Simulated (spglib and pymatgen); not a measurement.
An unreduced description of a crystal follows.

```xyz
7
Lattice="-1.5083 -4.7905 2.2821 7.6384 -2.2240 0.3799 -5.1875 -2.0029 5.7021" Properties=species:S:1:pos:R:3 pbc="T T T"
Fe     0.6641    -2.7167     1.7496
Ga    -1.9296    -3.7181     4.6007
Ga     4.4833    -3.8287     1.9396
Se     2.1719    -4.4724     2.5116
Se     6.0140    -5.6644     2.5488
Se     3.3543    -6.5115     5.4457
Se    -0.3028    -5.4597     5.2365
```

Q: What is the symmetry of this crystal? Give space group, standard cell and sites.

A: Tetragonal, point group -42m, Pearson symbol tP7; the primitive cell holds 7 atoms. Sites, in one of the equivalent choices of origin:

Space group P-42m (No. 111); a = b = 5.517 Å, c = 5.745 Å, α = β = γ = 90.00°

```csv
atom,site,symmetry,x,y,z
Ga,2f,222.,0.0000,0.5000,0.5000
Fe,1a,-42m,0.0000,0.0000,0.0000
Se,4n,..m,0.2588,0.2588,0.2374
```

The structure is the DFT-relaxed one (GGA, GGA+U or r2SCAN) of Materials Project entry mp-1078053. Worked out with spglib and pymatgen to 0.01 Å.
